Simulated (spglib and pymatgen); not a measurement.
Space group Cm (No. 8); a = 13.0262 Å, b = 7.5814 Å, c = 6.6218 Å, α = 90.00°, β = 118.92°, γ = 90.00°

```csv
atom,site,symmetry,x,y,z
Ag,2a,m,0.2081,0.5000,0.9671
Ag,2a,m,0.4117,0.0000,0.1996
Ag,2a,m,0.4994,0.5000,0.9942
P,2a,m,0.1899,0.0000,0.9562
P,2a,m,0.0088,0.5000,0.9479
P,2a,m,0.4169,0.5000,0.2721
P,4b,1,0.4794,0.2563,0.4693
P,4b,1,0.2379,0.1490,0.4991
P,4b,1,0.1670,0.2218,0.7285
P,4b,1,0.4203,0.2282,0.7344
```

### Question
Decompose the zone-centre vibrations into irreducible representations and say which are IR or Raman active.

### Answer
Point group m, 14 atoms in the primitive cell, 42 modes. Γ = 24A' + 18A''. Acoustic: 2A' + A''. IR active: 22A' + 17A''. Raman active: 22A' + 17A''. Silent: none. (Labels as in phonopy's character tables, standard setting.)

Coordinates from mp-27821 of the Materials Project (computed, not measured). (spglib and pymatgen; tolerance 0.01 Å.)
